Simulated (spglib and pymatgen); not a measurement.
Space group Fm-3m (No. 225); a = b = c = 8.343 Å, α = β = γ = 90.00°

```
atom  site  symmetry       x       y       z
----  ----  --------  ------  ------  ------
K       8c      -43m  0.2500  0.2500  0.2500
Na      4b      m-3m  0.5000  0.5000  0.5000
Ni      4a      m-3m  0.0000  0.0000  0.0000
F      24e      4m.m  0.0000  0.0000  0.2297
```

Task: Describe the stacking of atomic layers parallel to (001) and the surface mesh of an ideal cut.

Result: Surface mesh 5.900 Å × 5.900 Å, angle 90.0°, area 34.80 Å². The stacking repeats (up to a lateral shift) every 4.172 Å. Layers (atoms within 0.1 Å grouped), per mesh:

```
layer  height (Å)     atoms  gap to next (Å)
-----  ----------  --------  ---------------
1            0.00         F             0.17
2            0.17        K2             0.17
3            0.34         F             1.92
4            2.26  F4 Na Ni             1.92
```

The structure is the DFT-relaxed one (GGA, GGA+U or r2SCAN) of Materials Project entry mp-556757. Worked out with spglib and pymatgen to 0.01 Å.
